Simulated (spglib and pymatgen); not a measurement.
The cell below is in an arbitrary setting: basis, origin, orientation and order of atoms are not standard.

```yaml
crystal:
  lattice:
    - [3.92885, -3.92885, 0.00000]
    - [-3.92885, -3.92885, 3.92885]
    - [0.00000, -3.92885, 0.00000]
  atoms:
    - { symbol: Rh, position: [0.21781, 0.05350, 0.34638] }
    - { symbol: Rh, position: [0.71781, 0.55350, 0.84638] }
    - { symbol: Rh, position: [0.21781, 0.55350, 0.84638] }
    - { symbol: Sb, position: [0.71781, 0.05350, 0.34638] }
```

### Question
Find the space group, the conventional cell and the occupied Wyckoff positions.

### Answer
Cubic, point group m-3m, Pearson symbol cP4, Cu3Au type structure; the primitive cell holds 4 atoms. Sites, in one of the equivalent choices of origin:

Space group Pm-3m (No. 221); a = b = c = 3.9289 Å, α = β = γ = 90.00°

```
atom  site  symmetry       x       y       z
----  ----  --------  ------  ------  ------
Sb      1a      m-3m  0.0000  0.0000  0.0000
Rh      3c    4/mm.m  0.0000  0.5000  0.5000
```

Coordinates from mp-973342 of the Materials Project (computed, not measured). Worked out with spglib and pymatgen to 0.01 Å.
